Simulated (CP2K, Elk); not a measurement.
A CP2K input for a self-consistent single point of SrO (Cm, 2 atoms in the cell) (DFT PBE, GPW, DZVP-MOLOPT-PBE-GTH basis, GTH-PBE potentials (POTENTIAL_UZH)):

```
&GLOBAL
  PROJECT sro
  RUN_TYPE ENERGY_FORCE
  PRINT_LEVEL LOW
&END GLOBAL
&FORCE_EVAL
  METHOD Quickstep
  STRESS_TENSOR ANALYTICAL
  &DFT
    BASIS_SET_FILE_NAME BASIS_MOLOPT_UZH
    POTENTIAL_FILE_NAME POTENTIAL_UZH
    &QS
      METHOD GPW
      EPS_DEFAULT 1E-11
    &END QS
    &MGRID
      CUTOFF 500
      REL_CUTOFF 50
      NGRIDS 5
    &END MGRID
    &SCF
      SCF_GUESS ATOMIC
      EPS_SCF 1E-7
      MAX_SCF 100
      ADDED_MOS 4
      &DIAGONALIZATION
        ALGORITHM STANDARD
      &END DIAGONALIZATION
      &MIXING
        METHOD BROYDEN_MIXING
        ALPHA 0.2
        NBUFFER 12
        BETA 1.5
      &END MIXING
      &SMEAR ON
        METHOD FERMI_DIRAC
        ELECTRONIC_TEMPERATURE [K] 116.05
      &END SMEAR
    &END SCF
    &KPOINTS
      SCHEME MACDONALD 8 8 8 0.0625 0.0625 0.0625
    &END KPOINTS
    &XC
      &XC_FUNCTIONAL PBE
      &END XC_FUNCTIONAL
    &END XC
    &PRINT
      &MO
        EIGENVALUES T
        OCCUPATION_NUMBERS T
        NDIGITS 8
        FILENAME mo
        &EACH
          QS_SCF 0
        &END EACH
        ADD_LAST NUMERIC
      &END MO
      &MULLIKEN OFF
      &END MULLIKEN
    &END PRINT
  &END DFT
  &SUBSYS
    &CELL
      ABC 3.58094300 3.58094309 3.58094292
      ALPHA_BETA_GAMMA 60.00001051 60.00000853 60.00001007
      PERIODIC XYZ
    &END CELL
    &COORD
      Sr       3.58284398     2.06844468     1.47678167
      O       -0.00190148    -0.00098618    -0.01486767
    &END COORD
    &KIND Sr
      BASIS_SET DZVP-MOLOPT-PBE-GTH-q10
      POTENTIAL GTH-PBE-q10
    &END KIND
    &KIND O
      BASIS_SET DZVP-MOLOPT-PBE-GTH-q6
      POTENTIAL GTH-PBE-q6
    &END KIND
  &END SUBSYS
  &PRINT
    &FORCES ON
    &END FORCES
    &STRESS_TENSOR ON
    &END STRESS_TENSOR
  &END PRINT
&END FORCE_EVAL
```

Q: Give the Elk input for the same structure, mesh, smearing and functional.

A: This is the input that was run; spellings and numerical settings could be chosen otherwise.

```
tasks
  0

xctype
  20

tforce
  .true.

rgkmax
  7.5

gmaxvr
  18.0

lmaxapw
  10

lmaxo
  8

nxlo
  2

lorbcnd
  .true.

lradstp
  2

nrmtscf
  2.0

lmaxi
  4

stype
  3

swidth
  0.000367493

scale
  1.889726125

avec
    0.0000000000    2.5321090000    2.5321090000
    2.5321090000    0.0000000000    2.5321090000
    2.5321090000    2.5321090000    0.0000000000

atoms
  2   : nspecies
  'Sr.in'   : spfname
  1   : natoms; atposl, bfcmt below
  0.4986770000  0.4986230000  0.5050850000    0.0 0.0 0.0
  'O.in'   : spfname
  1   : natoms; atposl, bfcmt below
  0.0013230000  0.0013770000  -0.0050850000    0.0 0.0 0.0

ngridk
  8 8 8
```

Basis settings and potentials, where a program has them, do not carry over. This input uses DFT, PBE, all-electron FP-LAPW, Elk's shipped species files, APW+lo basis with extra local orbitals.

The starting cell comes from a database of computed structures (which also holds hypothetical and non-ambient phases and stackings), without a prior relaxation at this level. Its atoms were displaced at random from the sites of space group no. 225. For this run, on top of that: lattice scaled by 0.98.
